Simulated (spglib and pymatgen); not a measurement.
LuAl3 in P6₃/mmc

```cif
data_Al6Lu2
_chemical_formula_sum 'Lu2 Al6'
_space_group_name_H-M_alt 'P63/mmc'
_space_group_IT_number 194
_space_group_name_Hall '-P 6c 2c'
_cell_length_a 6.09015
_cell_length_b 6.09015
_cell_length_c 4.58872
_cell_angle_alpha 90.000
_cell_angle_beta 90.000
_cell_angle_gamma 120.000
loop_
_atom_site_label
_atom_site_type_symbol
_atom_site_symmetry_multiplicity
_atom_site_Wyckoff_symbol
_atom_site_fract_x
_atom_site_fract_y
_atom_site_fract_z
_atom_site_occupancy
Lu1 Lu 2 d 0.66667 0.33333 0.25000 1
Al1 Al 6 h 0.15025 0.30051 0.25000 1
```

Question: Decompose the zone-centre vibrations into irreducible representations and say which are IR or Raman active.

Answer: Point group 6/mmm, 8 atoms in the primitive cell, 24 modes. Γ = A1g + A2g + 2B1g + E1g + 3E2g + 2A2u + B1u + B2u + 3E1u + E2u. Acoustic: A2u + E1u. IR active: A2u + 2E1u. Raman active: A1g + E1g + 3E2g. Silent: A2g + 2B1g + B1u + B2u + E2u. (Labels as in phonopy's character tables, standard setting.)

Coordinates from mp-973539 of the Materials Project (computed, not measured). (spglib and pymatgen; tolerance 0.01 Å.)
